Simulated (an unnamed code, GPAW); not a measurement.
# 1T-FeClI under H-SiSi-Cl chair, AB in an electric field, part 2 of 3

Wanted: the out-of-plane polarisability of 1T-FeClI under H-SiSi-Cl chair, AB.

GPAW 26.7.0 and the unnamed code; unnamed-code plane waves; layer without images along its normal, relaxation of atoms and in-plane cell, with D3(BJ) dispersion (the session's first sound run).

So far. Step 2 (Relaxation): The relaxation lowered the energy of the cell by 0.982 eV.

## (3) Plane waves, PBE

The work function is the vacuum plateau of the electrostatic potential less the Fermi level; a dipole layer lets the two faces have plateaus of their own.

This step: GPAW, PAW setups; slab in vacuum (GPAW 26.7.0).

The cell differs from the one that the last finished run ended in (c 43.839 → 28.254 Å).

Input file run.py:

```python
import json
import numpy as np
from ase import Atoms
from gpaw import GPAW, PW

slab = Atoms(
    ['I', 'Fe', 'Cl', 'Cl', 'Si', 'Si', 'H'],
    positions=[
        [1.91462, 1.10541, 9.00000],
        [0.00000, 0.00000, 10.70097],
        [0.00000, 2.21081, 11.92241],
        [0.00000, 0.00000, 14.93231],
        [0.00000, 0.00000, 17.00029],
        [1.91462, 1.10541, 17.75041],
        [1.91462, 1.10541, 19.25371]],
    cell=[[3.82924, 0.0, 0.0], [-1.91462, 3.31622, -0.0], [0.0, -0.0, 28.2537]],
    pbc=[True, True, False],
    magmoms=[0.0, 4.0, 0.0, 0.0, 0.0, 0.0, 0.0])

slab.calc = GPAW(mode=PW(500), xc='PBE', kpts={'size': (9, 9, 1), 'gamma': True},
                 occupations={'name': 'fermi-dirac', 'width': 0.05}, nbands='140%',
                 convergence={'density': 1e-05}, maxiter=200,
                 poissonsolver={'dipolelayer': 'xy'},
                 symmetry={'tolerance': 1e-3}, txt='slab.txt')
result = {}
energy = slab.get_potential_energy()
fermi = slab.calc.get_fermi_level()
v = slab.calc.get_electrostatic_potential().mean((0, 1)) - fermi
n = slab.calc.get_pseudo_density().mean((0, 1))
L = slab.cell[2, 2]
z = np.arange(len(v)) * L / len(v)
low, high = slab.positions[:, 2].min(), slab.positions[:, 2].max()
below, above = np.interp([low - 6.8, high + 6.8], z, v)
slopes = [np.interp(x, z, np.gradient(v, z)) for x in (low - 6.8, high + 6.8)]
eps = np.array([[slab.calc.get_eigenvalues(k, s) for k in range(len(slab.calc.get_ibz_k_points()))]
                for s in range(slab.calc.get_number_of_spins())]) - fermi
top, bottom = eps[eps < 0].max(), eps[eps > 0].min()
dipole = slab.get_dipole_moment()[2]
print(f'energy {energy:.4f} eV, Fermi level {fermi:.4f} eV, dipole {dipole:.5f} e A')
print(f'potential 6.8 A off the faces, from the Fermi level: lower {below:.4f} eV, upper {above:.4f} eV')
print(f'slope of the potential there: lower {slopes[0]:.5f}, upper {slopes[1]:.5f} eV/A')
print(f'nearest levels on the mesh: {top:.4f} and {bottom:.4f} eV')
print('magnetic moment', round(slab.get_magnetic_moment(), 3))
result.update(energy=energy, fermi=fermi, dipole=dipole, below=below, above=above, slopes=slopes, edges=[top, bottom],
              z=z.tolist(), v=v.tolist(), n=n.tolist(), positions=slab.positions.tolist(),
              forces=slab.get_forces(apply_constraint=False).tolist(), moments=slab.get_magnetic_moments().tolist())
json.dump(result, open('result.json', 'w'))
```

Launch:

```console
> OMP_NUM_THREADS=1 OPENBLAS_NUM_THREADS=1 python run.py
```

Log:

```text
energy -30.5309 eV, Fermi level -0.8606 eV, dipole 0.04528 e A
potential 6.8 A off the faces, from the Fermi level: lower 4.8459 eV, upper 4.1974 eV
slope of the potential there: lower -0.00006, upper -0.00001 eV/A
nearest levels on the mesh: -0.0254 and 0.0157 eV
magnetic moment 4.0
```

This step gave:

```
dipole along the normal                    : 0.04528 e·Å
levels nearest the Fermi level on the mesh : -0.02538, 0.01567 eV from the Fermi level
upper work function                        : 4.197 eV
lower work function                        : 4.846 eV
site moments                               : 0.1602, 3.355, 0.08036, 5.33e-4, 1.55e-4, 6.50e-5, 2.05e-5 μB
sum of the site moments                    : 3.596 μB
```

The electrostatic potential energy of an electron (without an applied field's), less the Fermi level, planar mean oscillates, so the rows of the table below give means over windows of 2.21 Å about each position, cut where the curve ends. Its maxima inside the range that stand out by 2 % of the span (Å: eV): 10.0: -2.55, 11.2: -4.83, 13.5: 4.92, 15.9: 1.81. Its minima: 9.0: -17.9, 10.7: -9.02, 11.9: -12.5, 14.9: -10.5, 17.2: -12.6.

Electrostatic potential energy of an electron (without an applied field's), less the Fermi level, planar mean against z; means over each step:

```
z (Å)  electrostatic potential energy of an electron (without an applied field's), less the Fermi level, planar mean (eV)
 1.10                                                                                                                4.82
 3.31                                                                                                                4.85
 5.53                                                                                                                4.84
 7.73                                                                                                               0.245
 9.95                                                                                                               -8.49
12.16                                                                                                               -3.53
14.37                                                                                                              -0.843
16.57                                                                                                               -5.62
18.79                                                                                                               -1.10
21.00                                                                                                                4.14
23.21                                                                                                                4.20
25.41                                                                                                                4.20
27.62                                                                                                                4.22
```

The pseudo valence density, planar mean oscillates, so the rows of the table below give means over windows of 1 Å about each position, cut where the curve ends. Its maxima inside the range that stand out by 2 % of the span (Å: e/Å³): 8.5: 0.298, 9.6: 0.340, 10.8: 0.675, 11.5: 0.437, 15.2: 0.372, 17.3: 0.331. Its minima: 9.0: 0.151, 10.0: 0.281, 11.3: 0.411, 13.5: 0.0261, 16.1: 0.137.

Pseudo valence density, planar mean against z; means over each step:

```
z (Å)  pseudo valence density, planar mean (e/Å³)
    5                                      3.1e-5
    6                                      6.0e-4
    7                                      0.0117
    8                                       0.153
    9                                       0.240
   10                                       0.345
   11                                       0.516
   12                                       0.374
   13                                      0.0943
   14                                       0.127
   15                                       0.347
   16                                       0.175
   17                                       0.256
   18                                       0.214
   19                                       0.114
   20                                      0.0239
   21                                     0.00112
   22                                      4.7e-5
```

Force by atom:

```
atom  x (eV/Å)  y (eV/Å)  z (eV/Å)   size
  I1     0.000     0.000    -0.138  0.138
 Fe2     0.000     0.000    -0.004  0.004
 Cl3     0.000     0.000     0.035  0.035
 Cl4     0.000     0.000    -0.091  0.091
 Si5     0.000     0.000     0.113  0.113
 Si6     0.000     0.000     0.028  0.028
  H7     0.000     0.000     0.057  0.057
```

The potential is flat to 6.3e-5 eV/Å where it is read, so the vacuum is wide enough. The geometry is the other program's minimum (found with a dispersion term); here the largest force on a free atom is 0.14 eV/Å.

## (4) In a field

A uniform field along the normal polarises the slab; the atoms stay fixed, so this is the electronic response alone.

Changes to run.py since step 3:

```diff
@@ -4,2 +4,3 @@
 from gpaw import GPAW, PW
+from gpaw.external import ConstantElectricField
 
@@ -23,2 +24,3 @@
                  poissonsolver={'dipolelayer': 'xy'},
+                 external=ConstantElectricField(-0.2, [0, 0, 1]),
                  symmetry={'tolerance': 1e-3}, txt='slab.txt')
```

Log:

```text
energy -30.5346 eV, Fermi level -0.5886 eV, dipole -0.08574 e A
potential 6.8 A off the faces, from the Fermi level: lower 3.5996 eV, upper 4.8215 eV
slope of the potential there: lower -0.00006, upper -0.00001 eV/A
nearest levels on the mesh: -0.0243 and 0.0134 eV
magnetic moment 4.0
```

This step gave:

| Quantity | Value |
| --- | --- |
| dipole along the normal | -0.08574 e·Å |
| levels nearest the Fermi level on the mesh | -0.02425, 0.01341 eV from the Fermi level |
| site moments | 0.1629, 3.353, 0.07912, 4.85e-4, 1.56e-4, 5.82e-5, 2.02e-5 μB |
| potential below the slab, the applied field's own ramp left out | 3.600 eV from the Fermi level |
| potential above the slab, the applied field's own ramp left out | 4.821 eV from the Fermi level |

The electrostatic potential energy of an electron (without an applied field's), less the Fermi level, planar mean oscillates, so the rows of the table below give means over windows of 1 Å about each position, cut where the curve ends. Its maxima inside the range that stand out by 2 % of the span (Å: eV): 10.0: -3.35, 11.3: -5.42, 13.5: 4.60, 15.9: 1.81. Its minima: 9.0: -18.9, 10.7: -9.71, 11.9: -13.0, 14.9: -10.6, 17.2: -12.4.

Table of electrostatic potential energy of an electron (without an applied field's), less the Fermi level, planar mean by z; means over each step:

z (Å), electrostatic potential energy of an electron (without an applied field's), less the Fermi level, planar mean (eV) and a bar from the least value:
```
        0        3.8 ############################
        1        3.6 ############################
        2        3.6 ############################
        3        3.6 ############################
        4        3.6 ############################
        5        3.6 ############################
        6        3.6 ############################
        7        3.4 ############################
        8       -0.6 ######################
        9      -14.8 
       10       -5.3 ##############
       11       -7.6 ###########
       12       -8.4 ##########
       13        3.4 ############################
       14        2.9 ###########################
       15       -6.4 #############
       16        0.2 #######################
       17      -10.2 #######
       18       -7.3 ###########
       19        2.2 ##########################
       20        4.4 #############################
       21        4.8 ##############################
       22        4.8 ##############################
       23        4.8 ##############################
       24        4.8 ##############################
       25        4.8 ##############################
       26        4.8 ##############################
       27        4.8 ##############################
       28        4.7 ##############################
```

Force by atom:

```
atom  x (eV/Å)  y (eV/Å)  z (eV/Å)   size
  I1     0.000     0.000    -0.121  0.121
 Fe2     0.000    -0.001    -0.062  0.062
 Cl3     0.000     0.001     0.076  0.076
 Cl4     0.000     0.000    -0.024  0.024
 Si5     0.000     0.000     0.045  0.045
 Si6     0.000     0.000     0.007  0.007
  H7     0.000     0.000     0.081  0.081
```

The dipole is now -0.0857 e Å, against 0.045 in the run without a field.

## (5) In a field

Changes to run.py since step 4:

```diff
@@ -24,3 +24,3 @@
                  poissonsolver={'dipolelayer': 'xy'},
-                 external=ConstantElectricField(-0.2, [0, 0, 1]),
+                 external=ConstantElectricField(-0.1, [0, 0, 1]),
                  symmetry={'tolerance': 1e-3}, txt='slab.txt')
```

Log:

```text
energy -30.5293 eV, Fermi level -0.7239 eV, dipole -0.02009 e A
potential 6.8 A off the faces, from the Fermi level: lower 4.2220 eV, upper 4.5084 eV
slope of the potential there: lower -0.00006, upper -0.00001 eV/A
nearest levels on the mesh: -0.0240 and 0.0134 eV
magnetic moment 4.0
```

Numbers from this step:

| Property | Result |
| --- | --- |
| dipole along the normal | -0.02009 e·Å |
| levels nearest the Fermi level on the mesh | -0.02397, 0.01343 eV from the Fermi level |
| site moments | 0.1615, 3.354, 0.07971, 5.07e-4, 1.55e-4, 6.13e-5, 2.03e-5 μB |
| potential below the slab, the applied field's own ramp left out | 4.222 eV from the Fermi level |
| potential above the slab, the applied field's own ramp left out | 4.508 eV from the Fermi level |

The electrostatic potential energy of an electron (without an applied field's), less the Fermi level, planar mean oscillates, so the rows of the table below give means over windows of 1 Å about each position, cut where the curve ends. Its maxima inside the range that stand out by 2 % of the span (Å: eV): 10.0: -2.95, 11.3: -5.13, 13.5: 4.76, 15.9: 1.81. Its minima: 9.0: -18.4, 10.7: -9.37, 11.9: -12.8, 14.9: -10.5, 17.2: -12.5.

Table of electrostatic potential energy of an electron (without an applied field's), less the Fermi level, planar mean by z; means over each step:

```
z (Å)  electrostatic potential energy of an electron (without an applied field's), less the Fermi level, planar mean (eV)
    0                                                                                                                4.28
    1                                                                                                                4.22
    2                                                                                                                4.22
    3                                                                                                                4.22
    4                                                                                                                4.22
    5                                                                                                                4.22
    6                                                                                                                4.21
    7                                                                                                                4.00
    8                                                                                                             -0.0130
    9                                                                                                               -14.3
   10                                                                                                               -4.91
   11                                                                                                               -7.23
   12                                                                                                               -8.18
   13                                                                                                                3.55
   14                                                                                                                3.06
   15                                                                                                               -6.31
   16                                                                                                               0.229
   17                                                                                                               -10.3
   18                                                                                                               -7.52
   19                                                                                                                1.96
   20                                                                                                                4.06
   21                                                                                                                4.49
   22                                                                                                                4.51
   23                                                                                                                4.51
   24                                                                                                                4.51
   25                                                                                                                4.51
   26                                                                                                                4.51
   27                                                                                                                4.51
   28                                                                                                                4.49
```

Force by atom:

```
atom  x (eV/Å)  y (eV/Å)  z (eV/Å)   size
  I1     0.000     0.000    -0.129  0.129
 Fe2     0.000    -0.001    -0.033  0.033
 Cl3     0.000     0.001     0.055  0.055
 Cl4     0.000     0.000    -0.056  0.056
 Si5     0.000     0.000     0.079  0.079
 Si6     0.000     0.000     0.018  0.018
  H7     0.000     0.000     0.069  0.069
```

The dipole is now -0.0201 e Å, against 0.045 in the run without a field.

(Part 2 of 3 ends here.)

[Logs are printed without paths, hosts, clocks, repeated set-up lines and the standing remarks that a program may print on its own settings, such as how far it seeks lower states.]

[Hosts, paths, dates, database ids (printed as entryN), source tags and the programs' standing remarks are cut or masked in the printed files.]
